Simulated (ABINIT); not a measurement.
# Converging the SCF threshold: BaF2 (I4mm, 3 atoms in the cell)

```yaml
crystal:
  lattice:
    - [0.00000, 3.09070, 3.09070]
    - [3.09070, 0.00000, 3.09070]
    - [3.09070, 3.09070, 0.00000]
  atoms:
    - { symbol: Ba, position: [0.00809, 0.00809, 0.99191] }
    - { symbol: F, position: [0.25000, 0.25000, 0.25000] }
    - { symbol: F, position: [0.75000, 0.75000, 0.75000] }
```

Method of the run: PBE, PAW (JTH v2.0 PBE PAW) (plane waves; ABINIT).

Base settings: pseudos = [Ba.GGA_PBE-JTH.xml, F.GGA_PBE-JTH.xml]; ecut = 653 eV; pawecutdg = 1306 eV; pawxcdev = 0; ixc = 11; occopt = 3; tsmear = 0.01 eV; ngkpt = 3 3 3; nshiftk = 1; shiftk = 0 0 0.

In this ladder: tolvrs = default.

The mesh stays at the base's, so the ladder's end is converged at best in this setting alone.

Only quantities that move along the ladder and can be compared are tabulated.

The count of work is k-points × plane waves × bands × iterations; it is no time. 

The starting cell has typed, rounded lattice constants, without a prior relaxation at this level. Its lattice was rescaled by up to half a per cent. One atom was moved a little off its site on purpose. Another mesh or the band path of this cell gives a smaller gap, so this value is not converged in the mesh.

Steps (toldfe): 0.0037 Ha; 0.00037 Ha; 3.7e-05 Ha; 3.7e-06 Ha; 3.7e-07 Ha; 3.7e-08 Ha; 3.7e-09 Ha; 3.7e-10 Ha; 3.7e-12 Ha; 3.7e-14 Ha.

What is the coarsest toldfe that holds the gap on the mesh within 0.02 eV of the last step, with all finer ones?

3.7e-05 Ha, at 0.35 of the last step's count of work; the step before is off by 0.17 eV.

What is the coarsest toldfe that holds the free energy within 1 meV/atom of the last step, with all finer ones?

3.7e-05 Ha, at 0.35 of the last step's count of work; the step before is off by 4.4 meV/atom.

What is the coarsest toldfe that holds the pressure within 0.05 GPa of the last step, with all finer ones?

3.7e-05 Ha, at 0.35 of the last step's count of work; the step before is off by 2.9 GPa.

| toldfe | free energy less the last step's (meV/atom) | pressure (GPa) | gap on the mesh (eV) | count of work / last |
|---|---|---|---|---|
| 0.0037 Ha | 4.38 | -0.21 | 6.711 | 0.19 |
| 0.00037 Ha | 4.38 | -0.21 | 6.711 | 0.19 |
| 3.7e-05 Ha | 0.00 | 2.64 | 6.884 | 0.35 |
| 3.7e-06 Ha | 0.00 | 2.65 | 6.884 | 0.38 |
| 3.7e-07 Ha | 0.00 | 2.65 | 6.884 | 0.38 |
| 3.7e-08 Ha | 0.00 | 2.64 | 6.884 | 0.42 |
| 3.7e-09 Ha | 0.00 | 2.64 | 6.884 | 0.46 |
| 3.7e-10 Ha | 0.00 | 2.64 | 6.884 | 0.46 |
| 3.7e-12 Ha | 0.00 | 2.64 | 6.884 | 0.54 |
| 3.7e-14 Ha | 0.00 | 2.64 | 6.884 | 1.0 |

Two neighbours can agree and both be off: 0.0037 Ha and 0.00037 Ha differ by 0.00 meV/atom in the free energy, yet lie about 4.4 meV/atom from the last step.
